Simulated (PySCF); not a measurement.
Precursor series Ta F-CH3. Isolated molecules, 0 K electronic values unless said otherwise.

The HOMO–LUMO gap from two functionals at the same geometries (PBE-D3(BJ)/def2-SVP), both in PySCF: PBE-D3(BJ)/def2-TZVP and TPSSh-D3(BJ)/def2-TZVP. 

| species | TPSSh-D3(BJ)/def2-TZVP (eV) |
|---|---|
| 1 of 5 F replaced by CH3 ([Ta(F)4(CH3)]) | 5.97 |
| 3 of 5 F replaced by CH3 | 4.72 |
| 4 of 5 F replaced by CH3 ([Ta(F)(CH3)4]) | 4.33 |
| 5 of 5 F replaced by CH3 ([Ta(CH3)5]) | 4.50 |

Problem. What does PBE-D3(BJ)/def2-TZVP give for each?

Solution. 
- 1 of 5 F replaced by CH3 ([Ta(F)4(CH3)]): 4.92
- 3 of 5 F replaced by CH3: 3.64
- 4 of 5 F replaced by CH3 ([Ta(F)(CH3)4]): 3.23
- 5 of 5 F replaced by CH3 ([Ta(CH3)5]): 3.41
Over these rows, drawn at random from the members with no instability flagged (it was tested for open shells, ions and some series alone), PBE minus TPSSh-D3(BJ): mean -1.08 eV, from -1.10 eV to -1.05 eV.
